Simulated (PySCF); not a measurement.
Gas-phase reaction: 3 CCl4 + 3 CH4 = 6 Cl2 + 2 C3H6 (cyclic)

Method: PySCF energies (xtb for GFN2) plus ideal-gas RRHO corrections (1 bar). The comparison is the NASA 1993 polynomial table, which mixes measured and estimated data. † marks an energy on the PBE0/def2-TZVP geometry and frequencies; other levels use their own. MP2 freezes the core. 6-31G* has spherical d functions here. All species are closed-shell singlets. B3LYP is the form with VWN-RPA correlation. MP2 isn't extrapolated to the basis-set limit; its ΔH°(298 K) is 763.3 kJ in def2-SVP and 707.4 kJ in def2-TZVPP. The harmonic model lacks anharmonicity and excited electronic states, which grow with temperature; levels with a mode under 35 cm⁻¹ are left out.

```tsv
level	ΔH°(298 K), kJ	minus table	ΔG°(1400 K), kJ
table	617.8	-	192.5
B3LYP/6-31G*	618.3	0.5	191.3
GFN2-xTB	328.9	-288.9	-60.6
HF/6-31G*	611.5	-6.3	171.3
M06-2X/def2-TZVP†	574.6	-43.2	152.1
MP2/def2-SVP†	763.3	145.5	340.8
LDA/def2-TZVP†	675.2	57.4	252.7
```
